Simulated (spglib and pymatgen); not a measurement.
K$_{16}$Tl$_{22}$Pd: trigonal, a = 10.3175 Å, b = 10.3175 Å, c = 52.5125 Å, α = 90.00°, β = 90.00°, γ = 120.00°.

Task: Compute d for (3 -1 -1) and (1 2 -1) and their interplanar angle.

Result: d(3 -1 -1) = 3.370 Å, d(1 2 -1) = 3.370 Å, angle between normals 59.9°; both lie in the zone [327].

Task: Give the spacings of the planes (0 -2 3) and (3 -2 0) and the angle between them.

Result: d(0 -2 3) = 4.329 Å, d(3 -2 0) = 3.377 Å, angle between normals 79.4°; both lie in the zone [232].

Task: Give the spacings of the planes (0 -2 3) and (120) and the angle between them.

Result: d(0 -2 3) = 4.329 Å, d(120) = 3.377 Å, angle between normals 156.3°; both lie in the zone [-6 3 2].

The structure is the DFT-relaxed one (GGA, GGA+U or r2SCAN) of Materials Project entry mp-1224669. Analysis: spglib and pymatgen, 0.01 Å.
